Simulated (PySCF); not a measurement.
Gas-phase reaction: 2 SiHCl3 + SiH ⇌ 3 SiCl + 3 HCl

Computed with PySCF and rigid-rotor harmonic-oscillator thermochemistry at 1 bar. Table values come from the NASA 1993 polynomials. After a fit of one offset per element over all species, the range-separated, M06-2X, PBE0/def2-QZVP and CCSD(T)/def2-TZVPP enthalpies, where run, lie to one side of the table for SiCl (-55 kJ/mol): a fault of the table's entry, another state or a shared error of the levels is possible; this was not checked at source. † marks an energy on the PBE0/def2-TZVP geometry and frequencies. Open shells (unrestricted): SiH (multiplicity 2), SiCl (multiplicity 2); the rest are closed-shell singlets. Spin-orbit splitting is ignored; it lowers the true energy and changes the entropy of SiH, SiCl. For this reaction the table lies outside the span of B3LYP, CCSD(T), M06-2X, MP2, PBE0, r2SCAN, ωB97M-V, ωB97X-V in their largest bases here; which side is off was not settled. The table's entry may be an old estimate for SiHCl3, SiH, SiCl (not checked at source).

PBE0/def2-QZVP† gives ΔH°(298 K) = 756.3 kJ.

### Question
What does BLYP/def2-TZVP† give, and where does the table lie?

### Answer
BLYP/def2-TZVP†: 665.9 kJ. Table: 933.8 kJ.
